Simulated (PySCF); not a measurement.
Gas-phase reaction: GaH₃ + HF = GaF + 2 H₂

Computed with PySCF (xtb for GFN2) and rigid-rotor harmonic-oscillator thermochemistry at 1 bar. † marks an energy on the PBE0/def2-TZVP geometry and frequencies; other levels use their own. CCSD(T) freezes the core. 6-31G* has spherical d functions here. All species are closed-shell singlets. B3LYP is the form with VWN-RPA correlation. Ga: all electrons, no relativistic terms. GaH₃: computed as isolated molecules; such fragments, hydroxides, amides, oligomers or adducts are transient or little studied in the gas. CCSD(T) isn't extrapolated to the basis-set limit; its ΔH°(298 K) is -93.0 kJ in def2-SVP and -85.3 kJ in def2-TZVPP. The harmonic model lacks anharmonicity and excited electronic states, which grow with temperature; levels with a mode under 35 cm⁻¹ are left out.

```tsv
level	ΔE electronic, kJ	ΔH°(298 K), kJ	ΔS°(298 K), J/K	ΔG°(1400 K), kJ
B3LYP/def2-TZVP†	-115	-126	97	-271
CCSD(T)/def2-SVP†	-83	-93	97	-239
GFN2-xTB	-260	-269	98	-413
HF/6-31G*	-91	-100	96	-246
PBE/def2-SVP	-109	-118	97	-263
PBE/def2-TZVP†	-105	-115	97	-261
PBE0/def2-QZVP†	-75	-85	97	-231
PBE0/def2-TZVP	-81	-91	97	-237
r2SCAN/def2-TZVP†	-91	-102	97	-247
```
ΔH° is lowest at GFN2-xTB and highest at PBE0/def2-QZVP†. No reference value is set beside these.
